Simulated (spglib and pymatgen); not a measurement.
Nd(MnGe)2: one structure

A powder of Nd(MnGe)₂ is tetragonal.

Simulated powder pattern, Cu Kα1, λ = 1.54056 Å (kinematic, ideal powder, no thermal factors, no anomalous dispersion; the 18 strongest lines at most, above 1 %, up to 2θ = 90°):

```tsv
2θ (°)	I/Imax (%)
30.26	30
32.19	4.8
32.28	81
34.38	100
43.33	57
44.76	7.9
46.23	44
55.05	35
58.80	10
62.94	18
65.22	31
67.34	6.5
71.42	5.6
72.52	7.6
73.73	20
81.57	8.3
83.53	14
88.41	9.3
```

Question: Index the lines and give the lattice centring and cell parameters.

Answer: Centring I, a = b = 4.173 Å, c = 11.115 Å, α = β = γ = 90.00°. Lines: 30.26° (110), 32.19° (004), 32.28° (103), 34.38° (112), 43.33° (200), 44.76° (114), 46.23° (105), 55.05° (213), 58.80° (116), 62.94° (220), 65.22° (215), 67.34° (008), 71.42° (310), 72.52° (303), 73.73° (312), 81.57° (305), 83.53° (208), 88.41° (323). The structure behind the pattern has space group I4/mmm (No. 139); the lines alone need not fix it.

Coordinates from mp-21420 of the Materials Project (computed, not measured). Analysis: spglib and pymatgen, 0.01 Å.
